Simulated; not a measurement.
Troubleshooting the program: a failed run on KZnI₃ (Pnma, 20 atoms in the cell). The aim is a self-consistent single point with DFT, revPBE, plane waves, default PAW files made with PBE.

Cell that was meant: a = 7.8225 Å, b = 11.0375 Å, c = 7.7964 Å, α = 90.00°, β = 90.00°, γ = 90.00°.

Part of the input:

Input for the program:
```yaml
    - { symbol: I, position_ang: [1.65836555, 0.40838783, 5.55881038] }
    - { symbol: I, position_ang: [2.25287395, 10.62912117, 1.66062638] }
    - { symbol: I, position_ang: [6.16411345, 5.92714233, 2.23755762] }
basis:
  ecutwfc: 65.0
kpoints:
  mp_grid: { grid: [2, 1, 2] }
hamiltonian:
```

Output, abridged:

```
SCF iter   1: F=—  HF=-102850.070228 eV  |F-HF|=—  |Δ(HF+E_count)|=         —  Δρ=1.41e0  dr2=1.10e4  ethr=1.77e-3  ⟨swp⟩=9.2  Hψ=3942  notcnv=0
all-band conjugate gradients solve this SCF's bands
preconditioner: auto → LDOS
SCF iter   2: F=—  HF=-97133.821136 eV  |F-HF|=—  |Δ(HF+E_count)|=    5.72e3  Δρ=2.30e-1  dr2=3.44e2  ethr=1.77e-3  ⟨swp⟩=21.2  Hψ=5981  notcnv=0  defer=68
   [... lines left out ...]
SCF iter  12: F=—  HF=-96972.337584 eV  |F-HF|=—  |Δ(HF+E_count)|=   1.13e-5  Δρ=7.41e-5  dr2=3.60e-5  ethr=2.87e-9  ⟨swp⟩=3.2  Hψ=1049  notcnv=0  defer=83
SCF iter  13: F=—  HF=-96972.337581 eV  |F-HF|=—  |Δ(HF+E_count)|=   2.55e-6  Δρ=1.64e-5  dr2=1.69e-6  ethr=2.87e-9  ⟨swp⟩=2.8  Hψ=1006  notcnv=0  defer=83
SCF iter  14: F=-96972.337581 eV  HF=-96972.337581 eV  |F-HF|=3.70e-9  |Δ(HF+E_count)|=   1.19e-7  Δρ=1.04e-6  dr2=7.19e-9  ethr=3.47e-11  ⟨swp⟩=13.8  Hψ=3956  notcnv=0
Error: refused after 14 iterations: one_centre_occupation = 4.19e0 (threshold 2.00e0); read on the Zn atom at site 7 (counted from 0), in its partial waves of l = 0. The loop had accepted its state. The figure is how many electrons the atom's PAW partial-wave expansion lays in one spin orbital inside its sphere. Of a state that the partial waves describe, at an atom whose sphere does not reach far into another's, it is at most what a level can hold: about one, and more with the corrected tetrahedra; the threshold leaves room over one. Most likely the run has filled a ghost state, a level that the dataset's projectors bind and the atom lacks (a dataset that is sound under one [...]
```

Problem. Find the mistake and give the fix.

Solution. The fault is a basis or grid far too coarse for these potentials. The error of an incomplete plane-wave basis or grid does not cancel at such settings. To fix it, restore the cutoff that the potentials need and check convergence. The run ended without a result after 14 iterations.

An input that runs soundly differs in these lines (not the only fix; some lines may just follow from the change or write a value another way):
```diff
-basis:
-  ecutwfc: 65.0
```

With that input, the run converged in 8 iterations: free energy E − TS (on the zero of these files) -109703.2229 eV; top of the valence band (on the code's own zero) 5.53 eV; gap on the k-point mesh 0.97 eV; pressure 3.90 GPa; largest force (vector length) 0.317 eV/Å (DFT, revPBE, plane waves, default PAW files made with PBE).

On the sound input: the starting cell was generated: these elements placed on a structure prototype, without a prior relaxation; it need not be a known phase or ordering of this composition. Its lattice was rescaled by a random factor within 2.5 % of one. Spin-orbit coupling is off. With a pressure of about 4 GPa the cell is away from its equilibrium volume at this level. The program's pressure includes its estimate of the finite-basis (Pulay) stress.
